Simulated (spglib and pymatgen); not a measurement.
## DyCoSi in Pnma

Space group Pnma (No. 62); a = 6.9334 Å, b = 4.2175 Å, c = 6.7722 Å, α = β = γ = 90.00°

```json
[
 {"atom": "Dy", "site": "4c", "symmetry": ".m.", "x": "0.0235", "y": "0.2500", "z": "0.1886"},
 {"atom": "Co", "site": "4c", "symmetry": ".m.", "x": "0.1478", "y": "0.7500", "z": "0.4318"},
 {"atom": "Si", "site": "4c", "symmetry": ".m.", "x": "0.1929", "y": "0.2500", "z": "0.6079"}
]
```

In the conventional cell, repeated periodically, the Si atom at (0.1929, 0.2500, 0.6079) of the first cell is replaced by Sc; no atom relaxes.

Which space group has the crystal after this change?

Monoclinic, point group m (order 2, from 8), Pearson symbol mP12. Geometry alone; nothing is said of energy. Sites in one of the equivalent settings:

Space group Pm (No. 6); a = 6.772 Å, b = 4.217 Å, c = 6.933 Å, α = 90.00°, β = 90.00°, γ = 90.00°

```
atom  site  symmetry       x       y       z
----  ----  --------  ------  ------  ------
Dy      1a         m  0.8114  0.0000  0.9765
Dy      1b         m  0.1886  0.5000  0.0235
Dy      1a         m  0.6886  0.0000  0.4765
Dy      1b         m  0.3114  0.5000  0.5235
Co      1b         m  0.9318  0.5000  0.3522
Co      1a         m  0.0682  0.0000  0.6478
Co      1b         m  0.5682  0.5000  0.8522
Co      1a         m  0.4318  0.0000  0.1478
Si      1a         m  0.1079  0.0000  0.3071
Si      1b         m  0.8921  0.5000  0.6929
Si      1a         m  0.3921  0.0000  0.8071
Sc      1b         m  0.6079  0.5000  0.1929
```

Structure: Materials Project mp-19767, relaxed with DFT. By spglib and pymatgen, symprec 0.01 Å.
